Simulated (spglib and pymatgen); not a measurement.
KRb2CuF6 in Fm-3m

Space group Fm-3m (No. 225); a = b = c = 8.909 Å, α = β = γ = 90.00°

| atom | site | symmetry | x | y | z |
|---|---|---|---|---|---|
| K | 4b | m-3m | 0.5000 | 0.5000 | 0.5000 |
| Rb | 8c | -43m | 0.2500 | 0.2500 | 0.2500 |
| Cu | 4a | m-3m | 0.0000 | 0.0000 | 0.0000 |
| F | 24e | 4m.m | 0.0000 | 0.0000 | 0.2166 |

### Question
What layers does a cut along (111) meet, and what is the surface unit cell?

### Answer
Surface mesh 6.300 Å × 6.300 Å, angle 120.0°, area 34.37 Å². The stacking repeats (up to a lateral shift) every 5.144 Å. Layers (atoms within 0.1 Å grouped), per mesh:

```csv
layer,height (Å),atoms,gap to next (Å)
1,0.00,Rb,0.17
2,0.17,F3,1.11
3,1.29,Cu,1.11
4,2.40,F3,0.17
5,2.57,Rb,1.29
6,3.86,K,1.29
```

The structure is the DFT-relaxed one (GGA, GGA+U or r2SCAN) of Materials Project entry mp-1206427. By spglib and pymatgen, symprec 0.01 Å.
